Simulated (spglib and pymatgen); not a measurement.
**Li5AuO4 structure problem**

The cell below is in an arbitrary setting: basis, origin, orientation and order of atoms are not standard.

```
Li5AuO4
1.0
   -8.06771    -5.17241    -2.29334
    5.66044     8.35231    -0.15501
   17.81710     7.54897     1.23164
Au Li O
2 10 8
Direct
  0.27180   0.31891   0.11053
  0.02180   0.06891   0.36053
  0.66244   0.70955   0.00117
  0.38116   0.42827   0.71989
  0.52180   0.56891   0.86053
  0.91244   0.95955   0.75117
  0.16776   0.21487   0.50649
  0.77180   0.81891   0.61053
  0.63116   0.67827   0.46989
  0.41776   0.46487   0.25649
  0.12584   0.17295   0.96457
  0.87584   0.92295   0.21457
  0.20197   0.74942   0.03650
  0.35423   0.89260   0.18876
  0.45651   0.99488   0.79104
  0.83709   0.39294   0.68002
  0.69391   0.24068   0.53684
  0.09163   0.63840   0.43456
  0.59969   0.14714   0.93422
  0.93937   0.49522   0.28230
```

Question: Find the space group, the conventional cell and the occupied Wyckoff positions.

Answer: Orthorhombic, point group mmm, Pearson symbol oF80; the primitive cell holds 20 atoms. Sites, in one of the equivalent choices of origin:

Space group Fddd, origin choice 1 (No. 70); a = 5.8612 Å, b = 7.2973 Å, c = 18.8163 Å, α = β = γ = 90.00°

```tsv
atom	site	symmetry	x	y	z
Li	8a	222	0.0000	0.0000	0.0000
Li	16g	..2	0.0000	0.0000	0.3540
Li	16g	..2	0.0000	0.0000	0.1406
Au	8b	222	0.5000	0.5000	0.5000
O	32h	1	0.2521	0.0023	0.0739
```

Coordinates from mp-757242 of the Materials Project (computed, not measured). By spglib and pymatgen, symprec 0.01 Å.
